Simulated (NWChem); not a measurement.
The numbers come from NWChem runs, not from measurements. System: tetraantimony (Sb4), charge 0, spin multiplicity 1, at a geometry optimised with PBE/def2-SVP with def2 effective core potentials on Sb. Level: G0W0@PBE/def2-TZVP with def2 effective core potentials on Sb, RI basis def2-tzvp-rifit, no spin-orbit coupling.

The NWChem input:

```
start mol
memory heap 200 mb stack 700 mb global 1700 mb
geometry units angstroms nocenter noautoz
  Sb     0.000000     1.432017     1.012593
  Sb     0.000000    -1.432017     1.012593
  Sb    -1.432025     0.000000    -1.012593
  Sb     1.432025     0.000000    -1.012593
  symmetry group C2v
end
basis spherical
  * library def2-tzvp
end
ecp
  Sb library def2-ecp
end
basis "ri basis" bse spherical
  * library def2-tzvp-rifit
end
dft
  xc xpbe96 cpbe96
  iterations 100
  direct
  tolerances tight
end
task dft energy
gw
  method cdgw
  states alpha occ 4 vir 2
end
task dft gw
```

NWChem printed:

```
             Northwest Computational Chemistry Package (NWChem) 7.3.0
             --------------------------------------------------------

                                NWChem Input Module
                                -------------------

 Scaling coordinates for geometry "geometry" by  1.889725989
 (inverse scale =  0.529177249)

 Turning off AUTOSYM since
 SYMMETRY directive was detected!

                             Geometry "geometry" -> ""
                             -------------------------

 Output coordinates in angstroms (scale by  1.889725989 to convert to a.u.)

  No.       Tag          Charge          X              Y              Z
 ---- ---------------- ---------- -------------- -------------- --------------
    1 Sb                  51.0000     0.00000000     1.43201700     1.01259300
    2 Sb                  51.0000     0.00000000    -1.43201700     1.01259300
    3 Sb                  51.0000    -1.43202500     0.00000000    -1.01259300
    4 Sb                  51.0000     1.43202500     0.00000000    -1.01259300

 Effective nuclear repulsion energy (a.u.)    2883.4551925680

            Nuclear Dipole moment (a.u.)
            ----------------------------
        X                 Y               Z
 ---------------- ---------------- ----------------
     0.0000000000     0.0000000000     0.0000000000

      Symmetry information
      --------------------

 Group name             C2v
 Group number             16
 Group order               4
 No. of unique centers     2

      Symmetry unique atoms

     1    3


 Summary of "ao basis" -> "" (spherical)
 ------------------------------------------------------------------------------
       Tag                 Description            Shells   Functions and Types
 ---------------- ------------------------------  ------  ---------------------
 *                         def2-tzvp                  on all atoms

 Summary of "ri basis" -> "" (spherical)
 ------------------------------------------------------------------------------
       Tag                 Description            Shells   Functions and Types
 ---------------- ------------------------------  ------  ---------------------
 *                      def2-tzvp-rifit               on all atoms

  pbe96 is a nonlocal functional; adding pw91lda local functional.

                                 NWChem DFT Module
                                 -----------------

 Summary of "ao basis" -> "ao basis" (spherical)
 ------------------------------------------------------------------------------
       Tag                 Description            Shells   Functions and Types
 ---------------- ------------------------------  ------  ---------------------
 Sb                        def2-tzvp                16       50   6s5p3d2f

 Summary of "ao basis" -> "ao basis" (spherical)
 ------------------------------------------------------------------------------
       Tag                 Description            Shells   Functions and Types
 ---------------- ------------------------------  ------  ---------------------
 Sb                        def2-tzvp                16       50   6s5p3d2f

      Symmetry analysis of basis
      --------------------------

        a1         66
        a2         34
        b1         50
        b2         50

            General Information
            -------------------
          SCF calculation type: DFT
          Wavefunction type:  closed shell.
          No. of atoms     :     4
          No. of electrons :    92
[...]
 Vector   46  Occ=2.000000D+00  E=-1.981520D-01  Symmetry=a2
              MO Center=  1.2D-14,  2.3D-14,  5.1D-05, r^2= 5.6D+00
   Bfn.  Coefficient  Atom+Function         Bfn.  Coefficient  Atom+Function
  ----- ------------  ---------------      ----- ------------  ---------------
    16      0.247267  1 Sb px                66     -0.247267  2 Sb px
   117     -0.247252  3 Sb py               167      0.247252  4 Sb py
    10     -0.201332  1 Sb px                60      0.201332  2 Sb px
   111      0.201320  3 Sb py               161     -0.201320  4 Sb py
    13      0.182838  1 Sb px                63     -0.182838  2 Sb px

 Vector   47  Occ=0.000000D+00  E=-7.904744D-02  Symmetry=b2
              MO Center=  1.0D-09, -7.7D-14,  4.9D-01, r^2= 7.0D+00
   Bfn.  Coefficient  Atom+Function         Bfn.  Coefficient  Atom+Function
  ----- ------------  ---------------      ----- ------------  ---------------
    21      0.351776  1 Sb pz                71     -0.351776  2 Sb pz
    18      0.271448  1 Sb pz                68     -0.271448  2 Sb pz
    20     -0.248803  1 Sb py                70     -0.248803  2 Sb py
   120      0.248731  3 Sb py               170      0.248731  4 Sb py
    12     -0.211295  1 Sb pz                62      0.211295  2 Sb pz

 Vector   48  Occ=0.000000D+00  E=-7.904636D-02  Symmetry=a2
              MO Center= -1.0D-09, -3.0D-09, -3.8D-05, r^2= 7.3D+00
   Bfn.  Coefficient  Atom+Function         Bfn.  Coefficient  Atom+Function
  ----- ------------  ---------------      ----- ------------  ---------------
    19      0.351790  1 Sb px                69     -0.351790  2 Sb px
   120      0.351798  3 Sb py               170     -0.351798  4 Sb py
    16      0.271463  1 Sb px                66     -0.271463  2 Sb px
   117      0.271472  3 Sb py               167     -0.271472  4 Sb py
    10     -0.211303  1 Sb px                60      0.211303  2 Sb px

 Vector   49  Occ=0.000000D+00  E=-7.904522D-02  Symmetry=b1
              MO Center=  9.3D-14,  3.0D-09, -4.9D-01, r^2= 7.0D+00
   Bfn.  Coefficient  Atom+Function         Bfn.  Coefficient  Atom+Function
  ----- ------------  ---------------      ----- ------------  ---------------
   121      0.351816  3 Sb pz               171     -0.351816  4 Sb pz
   118      0.271489  3 Sb pz               168     -0.271489  4 Sb pz
    19      0.248787  1 Sb px                69      0.248787  2 Sb px
   119     -0.248700  3 Sb px               169     -0.248700  4 Sb px
   112     -0.211322  3 Sb pz               162      0.211322  4 Sb pz

 center of mass
 --------------
 x =   0.00000000 y =   0.00000000 z =   0.00000000

 moments of inertia (a.u.)
 ------------------
        3541.568988496123           0.000000000000           0.000000000000
           0.000000000000        3541.588773538626           0.000000000000
           0.000000000000           0.000000000000        3541.574543741478

     Multipole analysis of the density
     ---------------------------------

     L   x y z        total         alpha         beta         nuclear
     -   - - -        -----         -----         ----         -------
     0   0 0 0     -0.000000    -46.000000    -46.000000     92.000000

     1   1 0 0      0.000000      0.000000      0.000000      0.000000
     1   0 1 0     -0.000000     -0.000000     -0.000000      0.000000
     1   0 0 1     -0.000792     -0.000396     -0.000396      0.000000

     2   2 0 0    -74.906635   -205.886133   -205.886133    336.865630
     2   1 1 0     -0.000000     -0.000000     -0.000000      0.000000
     2   1 0 1      0.000000      0.000000      0.000000      0.000000
     2   0 2 0    -74.908237   -205.885052   -205.885052    336.861866
     2   0 1 1      0.000000      0.000000      0.000000      0.000000
     2   0 0 2    -74.907393   -205.885983   -205.885983    336.864573

 Task  times  cpu:       24.0s     wall:       24.0s

                                NWChem Input Module
                                -------------------

                                 NWChem GW Module
                                 ----------------

                             ***********************
                             ***        GW       ***
                             ***********************

 Summary of "ri basis" -> "ri basis" (spherical)
 ------------------------------------------------------------------------------
       Tag                 Description            Shells   Functions and Types
 ---------------- ------------------------------  ------  ---------------------
 Sb                     def2-tzvp-rifit             38      184   9s8p8d6f4g3h

                 Memory Information
                 ------------------
          Available GA per process is          1699.7 MBs
          Available stack per process is        700.0 MBs
          Available heap per process is           0.1 MBs

          Peak memory in Initialization
              Peak GA per process is                 58.0 MBs
              Peak stack per process is               0.4 MBs
              Peak heap per process is               60.0 MBs
              Memory not in MA per process            0.0 MBs

          Peak memory in CDGW Calculation
              Peak GA per process is                 66.9 MBs
              Peak stack per process is               8.3 MBs
              Peak heap per process is                6.7 MBs
              Memory not in MA per process            0.1 MBs

          Computing 2-center integrals
          Computing Inverse Cholesky factor
          Computing 3-center integrals
          Computing Vxc

          Computing Sigma_x
          Computing W(iw) on the imaginary grid
          Solving quasiparticle equations

                  Alpha Orbitals
          State     Energy (eV)     Error (eV)
          -----------------------------------
@GW        43         -8.126           0.004
@GW        44         -8.126           0.004
@GW        45         -7.366           0.004
@GW        46         -7.368           0.002
@GW        47         -0.162           0.001
@GW        48         -0.164           0.005

     GW Timing Statistics
   ------------------------
   Init.   :          0.2s
     ERIs  :          4.5s
     Distr.:          0.1s
     Vxc   :          0.3s
   Vmo     :          0.0s
   iW      :         12.3s
   I_n     :          0.0s
   R_n     :          2.1s
   GW total:         19.4s

 Task  times  cpu:       19.4s     wall:       19.4s

 Total times  cpu:       43.4s     wall:       43.4s
```
